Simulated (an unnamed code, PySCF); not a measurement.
Spin states of H2Ti (SMILES [TiH2]), each relaxed with B3LYP-D3(BJ)/def2-TZVP.
State 1 (charge 0, multiplicity 3):
```xyz
3

Ti     0.311     0.089     0.438
H      0.066    -1.537    -0.178
H     -0.410     1.495    -0.330
```
State 2 (charge 0, multiplicity 1):
```xyz
3

Ti     0.3494     0.0980     0.4939
H      0.0274    -1.4214    -0.2125
H     -0.4099     1.3708    -0.3518
```

Singlets are restricted, other states unrestricted; no spin–orbit coupling, no relativity up to Kr; see below for the cores. The largest T1 diagnostic is 0.116.

Correlated levels freeze the inner cores; with def2 sets outer-core shells near the valence are correlated too. CBS: X⁻³ extrapolation of the correlation energy, Hartree–Fock from the larger set.

Programs: unnamed code (Gaussian basis) for Hartree–Fock, density functionals and correlated methods; PySCF for the dispersion terms. Each number belongs to the level named beside it.

PBE/def2-TZVPP gives 26.19 kcal/mol for the energy of the multiplicity-1 state less that of the multiplicity-3 state.

Task: How do the other levels lie against it? Give each less PBE: PBE-D3(BJ)/def2-TZVPP, r2SCAN/def2-TZVPP, PBE0/def2-TZVPP, wB97M-V/def2-TZVPP, B2PLYP/def2-TZVPP, CCSD(T)/CBS(def2-SVP, def2-TZVPP).

Result: PBE-D3(BJ)/def2-TZVPP -0.01; r2SCAN/def2-TZVPP 7.43; PBE0/def2-TZVPP 5.13; wB97M-V/def2-TZVPP -2.07; B2PLYP/def2-TZVPP 0.63; CCSD(T)/CBS(def2-SVP, def2-TZVPP) 3.86 kcal/mol. 4 of 6 lie above PBE; the widest gap is to r2SCAN/def2-TZVPP.

Doubts at one or more of the structures used: a restricted determinant that unrestricted orbitals would lower (B2PLYP/def2-TZVPP, CCSD(T)/CBS(def2-SVP, def2-TZVPP)); T1 above 0.05 (CCSD(T)/CBS(def2-SVP, def2-TZVPP)).

The unnamed code is a program for electronic structure.
